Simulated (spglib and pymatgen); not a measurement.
Space group Pnma (No. 62); a = 6.8384 Å, b = 4.2382 Å, c = 7.0346 Å, α = 90.00°, β = 90.00°, γ = 90.00°

```csv
atom,site,symmetry,x,y,z
Lu,4c,.m.,0.0103,0.2500,0.1887
Si,4c,.m.,0.1992,0.2500,0.6072
Ru,4c,.m.,0.1551,0.7500,0.4357
```

In the conventional cell, repeated periodically, the Lu atom at (0.0103, 0.2500, 0.1887) of the first cell is removed; no atom relaxes.

Which space group has the crystal after this change?

Monoclinic, point group m (order 2, from 8), Pearson symbol mP11. Sites in one of the equivalent settings:

Space group Pm (No. 6); a = 6.838 Å, b = 4.238 Å, c = 7.035 Å, α = β = γ = 90.00°

| atom | site | symmetry | x | y | z |
|---|---|---|---|---|---|
| Lu | 1b | m | 0.9897 | 0.5000 | 0.8113 |
| Lu | 1b | m | 0.4897 | 0.5000 | 0.6887 |
| Lu | 1a | m | 0.5103 | 0.0000 | 0.3113 |
| Si | 1a | m | 0.1992 | 0.0000 | 0.6072 |
| Si | 1b | m | 0.8008 | 0.5000 | 0.3928 |
| Si | 1b | m | 0.3008 | 0.5000 | 0.1072 |
| Si | 1a | m | 0.6992 | 0.0000 | 0.8928 |
| Ru | 1b | m | 0.1551 | 0.5000 | 0.4357 |
| Ru | 1a | m | 0.8449 | 0.0000 | 0.5643 |
| Ru | 1a | m | 0.3449 | 0.0000 | 0.9357 |
| Ru | 1b | m | 0.6551 | 0.5000 | 0.0643 |

The structure is the DFT-relaxed one (GGA, GGA+U or r2SCAN) of Materials Project entry mp-754955. (spglib and pymatgen; tolerance 0.01 Å.)
